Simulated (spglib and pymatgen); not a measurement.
Space group R-3m, hexagonal axes (No. 166); a = b = 3.6593 Å, c = 18.7076 Å, α = β = 90.00°, γ = 120.00°

```
atom  site  symmetry       x       y       z
----  ----  --------  ------  ------  ------
K       3a       -3m  0.0000  0.0000  0.0000
Pr      3b       -3m  0.0000  0.0000  0.5000
O       6c        3m  0.0000  0.0000  0.2315
```

**Question.** Treat the ions as point charges K +1, Pr +3, O -2: what are the Madelung potentials and the lattice sum per formula unit?

**Answer.** Ewald energy -87.81 eV per KPrO2 (-8473 kJ/mol). Potentials: K (3a) -10.94 V, Pr (3b) -27.81 V, O (6c) 20.32 V (zero of potential: the cell average). This is the point-charge term alone, without repulsion, polarisation or covalency.

Coordinates from mp-4519 of the Materials Project (computed, not measured). Worked out with spglib and pymatgen to 0.01 Å.
